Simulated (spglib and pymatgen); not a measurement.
# CaCo(PO$_{3}$)$_{4}$: one structure

Space group C2/c (No. 15); a = 12.249 Å, b = 8.766 Å, c = 10.222 Å, α = 90.00°, β = 117.97°, γ = 90.00°

| atom | site | symmetry | x | y | z |
|---|---|---|---|---|---|
| Ca | 4e | 2 | 0.0000 | 0.0471 | 0.7500 |
| Co | 4c | -1 | 0.2500 | 0.2500 | 0.0000 |
| P | 8f | 1 | 0.3107 | 0.0069 | 0.3048 |
| P | 8f | 1 | 0.0039 | 0.2775 | 0.4755 |
| O | 8f | 1 | 0.0737 | 0.3945 | 0.1568 |
| O | 8f | 1 | 0.1328 | 0.6350 | 0.0671 |
| O | 8f | 1 | 0.2718 | 0.0766 | 0.1568 |
| O | 8f | 1 | 0.2847 | 0.4205 | 0.1689 |
| O | 8f | 1 | 0.4405 | 0.2446 | 0.0714 |
| O | 8f | 1 | 0.0306 | 0.1396 | 0.4120 |

Primitive lattice vectors (Å):
```
 6.1244  -4.3830   0.0000
 6.1244   4.3830   0.0000
-4.7940   0.0000   9.0286
```

Problem. Give the reciprocal lattice vectors (with 2π) and the volume of the Brillouin zone.

Solution. rows in 1/Å:
```
 0.5130  -0.7168   0.2724
 0.5130   0.7168   0.2724
 0.0000   0.0000   0.6959
```

Zone volume 0.5117 Å⁻³.

Problem. Reduce the Γ-centred 8×8×6 Monkhorst–Pack mesh by symmetry and time reversal: how many points are left?

Solution. 114 of 384.

Coordinates from mp-1045787 of the Materials Project (computed, not measured). Worked out with spglib and pymatgen to 0.01 Å.
